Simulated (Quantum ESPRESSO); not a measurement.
# Al2Se2, 1 layer, stepped through the field along the normal, part 2 of 4

Aim: how the results for Al2Se2, 1 layer change with the field along the normal.

Quantum ESPRESSO 7.5; plane-wave DFT, PBE, GBRV ultrasoft pseudopotentials.

So far. Step 2 (Relaxing cell and ions of the reference):  The last row is no step: it is a fresh SCF in the final cell with a new plane-wave basis, +0 meV from the row before.

### Step 3. Ground state, 0 V/Å

The self-consistent run of this member.

Level of this step: plane-wave DFT, PBE, GBRV ultrasoft pseudopotentials (Quantum ESPRESSO 7.5).

m0.scf.in reads:

```
&control
  prefix = 'm0.scf'
  outdir = './out'
  pseudo_dir = './pseudo'
  calculation = 'scf'
  tprnfor = .true.
  tefield = .true.
  dipfield = .true.
/
&system
  ibrav = 0
  nat = 4
  ntyp = 2
  ecutwfc = 40
  ecutrho = 200
  occupations = 'smearing'
  smearing = 'fd'
  degauss = 0.002
  edir = 3
  emaxpos = 0.97
  eopreg = 0.04
  eamp = 0.0
  nbnd = 15
/
&electrons
  conv_thr = 1e-09
  mixing_beta = 0.4
  electron_maxstep = 120
  mixing_mode = 'plain'
/
ATOMIC_SPECIES
  Se  78.9710  se_pbe_v1.uspp.F.UPF
  Al  26.9815  al_pbe_v1.uspp.F.UPF
CELL_PARAMETERS angstrom
  3.73601343400000 0.00000000000000 0.00000000000000
  -1.86800671700000 3.23548254300000 0.00000000000000
  0.00000000000000 0.00000000000000 21.54041475200000
ATOMIC_POSITIONS crystal
  Se  0.333333333300 0.666666666700 0.386048623000
  Al  0.000000000000 0.000000000000 0.440555140100
  Al  0.000000000000 0.000000000000 0.559444859900
  Se  0.333333333300 0.666666666700 0.613951377000
K_POINTS automatic
  6 6 1 0 0 0
```

Run with:

```
OMP_NUM_THREADS=1 mpirun -n 4 pw.x -nk 2 -in m0.scf.in > m0.scf.out
```

Output:

```text
[banner, memory and clock lines left out]
Program PWSCF v.7.5 starts
[citation notice left out]

[...]
bravais-lattice index     =            0
     lattice parameter (alat)  =       7.0600  a.u.
     unit-cell volume          =    1757.1068 (a.u.)^3
     number of atoms/cell      =            4
     number of atomic types    =            2
     number of electrons       =        18.00
     number of Kohn-Sham states=           15
     kinetic-energy cutoff     =      40.0000  Ry
     charge density cutoff     =     200.0000  Ry
     scf convergence threshold =      1.0E-09
     mixing beta               =       0.4000
     number of iterations used =            8  plain     mixing
     Exchange-correlation= SLA  PW   PBE  PBE
                           (   1   4   3   4   0   0   0)

[...]
PseudoPot. # 1 for Se read from file:
     ./pseudo/se_pbe_v1.uspp.F.UPF
     Pseudo is Ultrasoft + core correction, Zval =  6.0
     Generated by new atomic code, or converted to UPF format
     Using radial grid of  877 points,  6 beta functions with:
                l(1) =   0
                l(2) =   0
                l(3) =   1
                l(4) =   1
                l(5) =   2
                l(6) =   2
     Q(r) pseudized with  8 coefficients,  rinner =    1.300   1.300   1.300
                                                       1.300   1.300

     PseudoPot. # 2 for Al read from file:
     ./pseudo/al_pbe_v1.uspp.F.UPF
     Pseudo is Ultrasoft + core correction, Zval =  3.0
     Generated by new atomic code, or converted to UPF format
     Using radial grid of  893 points,  3 beta functions with:
                l(1) =   0
                l(2) =   1
                l(3) =   2
     Q(r) pseudized with  8 coefficients,  rinner =    0.900   0.900   0.900
                                                       0.900   0.900

     atomic species   valence    mass     pseudopotential
     Se                6.00    78.97100     Se( 1.00)
     Al                3.00    26.98150     Al( 1.00)

     No symmetry found

[...]
number of k points=    20  Fermi-Dirac smearing, width (Ry)=  0.0020
[...]
Dense  grid:    83751 G-vectors     FFT dimensions: (  32,  32, 192)

     Smooth grid:    60073 G-vectors     FFT dimensions: (  30,  30, 180)

     Initial potential from superposition of free atoms

     starting charge      17.9949, renormalised to      18.0000

     negative rho (up, down):  2.089E-04 0.000E+00

     Adding external electric field

     Computed dipole along edir(3) :
        Dipole               -0.0000 Ry au,         -0.0000 Debye
        Dipole field         -0.0000 Ry au,

        Potential amp.        0.0000 Ry
        Total length         39.0773 bohr

     Starting wfcs are   16 randomized atomic wfcs

     per-process dynamical memory:    38.5 Mb

     Self-consistent Calculation

     iteration #  1     ecut=    40.00 Ry     beta= 0.40
     Davidson diagonalization with overlap
     ethr =  1.00E-02,  avg # of iterations =  4.5

     Threshold (ethr) on eigenvalues was too large:
     Diagonalizing with lowered threshold

     Davidson diagonalization with overlap
     ethr =  5.10E-04,  avg # of iterations =  2.7

     negative rho (up, down):  2.919E-04 0.000E+00

     Adding external electric field

     Computed dipole along edir(3) :
        Dipole                0.0002 Ry au,          0.0006 Debye
        Dipole field          0.0000 Ry au,

        Potential amp.       -0.0001 Ry
        Total length         39.0773 bohr

     total energy              =    -100.82533605 Ry
     estimated scf accuracy    <       0.09480041 Ry

     iteration #  2     ecut=    40.00 Ry     beta= 0.40
[...]
negative rho (up, down):  3.552E-04 0.000E+00

[...]
Dipole               -0.0005 Ry au,         -0.0014 Debye
[...]
total energy              =    -100.82734244 Ry
     estimated scf accuracy    <       0.02169279 Ry

     iteration #  3     ecut=    40.00 Ry     beta= 0.40
[...]
negative rho (up, down):  3.834E-04 0.000E+00

[...]
Dipole                0.0004 Ry au,          0.0011 Debye
[...]
total energy              =    -100.82850489 Ry
     estimated scf accuracy    <       0.00751530 Ry

     iteration #  4     ecut=    40.00 Ry     beta= 0.40
[...]
negative rho (up, down):  4.007E-04 0.000E+00

[...]
Dipole               -0.0015 Ry au,         -0.0037 Debye
[...]
total energy              =    -100.82939760 Ry
     estimated scf accuracy    <       0.00076108 Ry

     iteration #  5     ecut=    40.00 Ry     beta= 0.40
[...]
negative rho (up, down):  4.097E-04 0.000E+00

[...]
Dipole                0.0044 Ry au,          0.0111 Debye
[...]
total energy              =    -100.82946336 Ry
     estimated scf accuracy    <       0.00003884 Ry

     iteration #  6     ecut=    40.00 Ry     beta= 0.40
[...]
negative rho (up, down):  4.170E-04 0.000E+00

[...]
Dipole               -0.0004 Ry au,         -0.0010 Debye
[...]
total energy              =    -100.82950899 Ry
     estimated scf accuracy    <       0.00002663 Ry

     iteration #  7     ecut=    40.00 Ry     beta= 0.40
[...]
negative rho (up, down):  4.195E-04 0.000E+00

[...]
Dipole               -0.0000 Ry au,         -0.0001 Debye
[...]
total energy              =    -100.82950971 Ry
     estimated scf accuracy    <       0.00000840 Ry

     iteration #  8     ecut=    40.00 Ry     beta= 0.40
[...]
negative rho (up, down):  4.218E-04 0.000E+00

[...]
Dipole                0.0001 Ry au,          0.0002 Debye
[...]
total energy              =    -100.82951113 Ry
     estimated scf accuracy    <       0.00000006 Ry

     iteration #  9     ecut=    40.00 Ry     beta= 0.40
[...]
negative rho (up, down):  4.232E-04 0.000E+00

[...]
Dipole                0.0000 Ry au,          0.0001 Debye
[...]
total energy              =    -100.82951124 Ry
     estimated scf accuracy    <       0.00000003 Ry

     iteration # 10     ecut=    40.00 Ry     beta= 0.40
[...]
negative rho (up, down):  4.241E-04 0.000E+00

[...]
Dipole               -0.0000 Ry au,         -0.0000 Debye
[...]
total energy              =    -100.82951126 Ry
     estimated scf accuracy    <          3.8E-09 Ry

     iteration # 11     ecut=    40.00 Ry     beta= 0.40
[...]
negative rho (up, down):  4.254E-04 0.000E+00

[...]
Dipole                0.0000 Ry au,          0.0001 Debye
[...]
End of self-consistent calculation

          k = 0.0000 0.0000 0.0000 (  7455 PWs)   bands (ev):

   -15.2537 -15.1627  -7.3765  -5.2013  -2.8020  -2.8020  -2.7324  -2.7324
    -2.2811   0.8562   1.5380   3.0171   3.0172   3.2185   4.0720

          k = 0.0000 0.1925 0.0000 (  7478 PWs)   bands (ev):

   -15.0376 -14.9544  -7.1815  -5.1626  -4.2728  -4.0995  -3.1659  -3.0736
    -2.1265   1.6043   1.8602   3.0697   3.2690   3.3798   3.6327

[...]
the Fermi energy is    -1.2292 ev

!    total energy              =    -100.82951126 Ry
     estimated scf accuracy    <          1.5E-10 Ry
     smearing contrib. (-TS)   =      -0.00000000 Ry
     internal energy E=F+TS    =    -100.82951126 Ry

     The total energy is F=E-TS. E is the sum of the following terms:
     one-electron contribution =    -262.14439821 Ry
     hartree contribution      =     134.96505552 Ry
     xc contribution           =     -67.97024141 Ry
     ewald contribution        =      94.32007284 Ry
     electric field correction =       0.00000000 Ry

     convergence has been achieved in  11 iterations

     negative rho (up, down):  4.254E-04 0.000E+00

     Forces acting on atoms (cartesian axes, Ry/au):

     atom    1 type  1   force =     0.00000003   -0.00000000   -0.00321684
     atom    2 type  2   force =    -0.00000003   -0.00000001   -0.00225427
     atom    3 type  2   force =    -0.00000005    0.00000005    0.00225456
     atom    4 type  1   force =     0.00000005   -0.00000003    0.00321656

     Total force =     0.005555     Total SCF correction =     0.000025

[...]
```

The job ended after 15 s (4 MPI ranks of Arm Neoverse V2, shared host; peak memory 0.56 GiB; 60 s of CPU time).

Numbers from this step:

| Item | Value |
| --- | --- |
| free energy | -1371.8554 eV |
| Fermi energy | -1.229 eV |
| dipole along the normal | 2.08e-5 e·Å |
| valence top, on the run's zero | -2.126 eV |
| conduction bottom, on the run's zero | -0.05889 eV |
| gap by band count | 2.068 eV |

### Step 4. Electrostatic potential, 0 V/Å

plot_num = 11 writes the bare and Hartree potential, from which vacuum levels or, in a crystal, the mean potential are read.

m0.pot.in reads:

```
&inputpp
  prefix = 'm0.scf'
  outdir = './out'
  filplot = 'm0.pot.dat'
  plot_num = 11
/
```

Run with:

```
OMP_NUM_THREADS=1 mpirun -n 4 pp.x -in m0.pot.in > m0.pot.out
```

Output:

```text
[banner, memory and clock lines left out]
Program POST-PROC v.7.5 starts

          URL

     ./out/m0.scf.save/

     IMPORTANT: XC functional enforced from input :
     Exchange-correlation= PBE
                           (   1   4   3   4   0   0   0)
     Any further DFT definition will be discarded
     Please, verify this is what you really want

     negative rho (up, down):  4.254E-04 0.000E+00

     Adding external electric field

     Computed dipole along edir(3) :
        Dipole                0.0000 Ry au,          0.0001 Debye
        Dipole field          0.0000 Ry au,

        Potential amp.       -0.0000 Ry
        Total length         39.0773 bohr

     Calling punch_plot, plot_num =  11

     Adding external electric field

     Computed dipole along edir(3) :
        Dipole                0.0000 Ry au,          0.0001 Debye
        Dipole field          0.0000 Ry au,

        Potential amp.       -0.0000 Ry
        Total length         39.0773 bohr

     Writing data to file  m0.pot.dat
     Message from routine chdens:
     namelist plot not found or invalid, exiting
```

Run time: 0.94 s. Hardware: 4 MPI ranks; peak memory 0.1 GiB; 3.3 s of CPU time.

This step gave:

| Quantity | Value |
| --- | --- |
| slope of the potential above | 3.84e-5 eV/Å |
| upper vacuum line continued to the top atoms, over the valence top | 5.876 eV |
| slope of the potential below | -2.91e-5 eV/Å |
| lower vacuum line continued to the bottom atoms, over the valence top | 5.876 eV |
| vacuum level at the upper face over the valence top of the mesh | 5.876 eV |
| vacuum level at the lower face over the valence top of the mesh | 5.876 eV |

Electrostatic potential energy of an electron, with the sawtooth; zero at the highest filled level of the SCF mesh. Table of potential energy, planar mean by z:

```tsv
z (Å)	potential energy, planar mean (eV)
0	5.88
1	5.88
2	5.88
3	5.88
4	5.88
5	5.87
6	5.83
7	4.98
8	-7.83
9	-6.97
10	-2.29
11	2.65
12	-6.83
13	-11.4
14	1.47
15	5.65
16	5.86
17	5.88
18	5.88
19	5.88
20	5.88
21	5.88
```

(Continued in part 3 of 4.)

[Logs are printed without paths, hosts, clocks, repeated set-up lines and the standing remarks that a program may print on its own settings, such as how far it seeks lower states.]

[Hosts, paths, dates, database ids (printed as entryN), source tags and the programs' standing remarks are cut or masked in the printed files.]

[Maps of the electrostatic potential energy from the unnamed code leave out the sawtooth potential of an applied field or a dipole correction, so their vacuum need not be flat; planar profiles and work functions include it.]
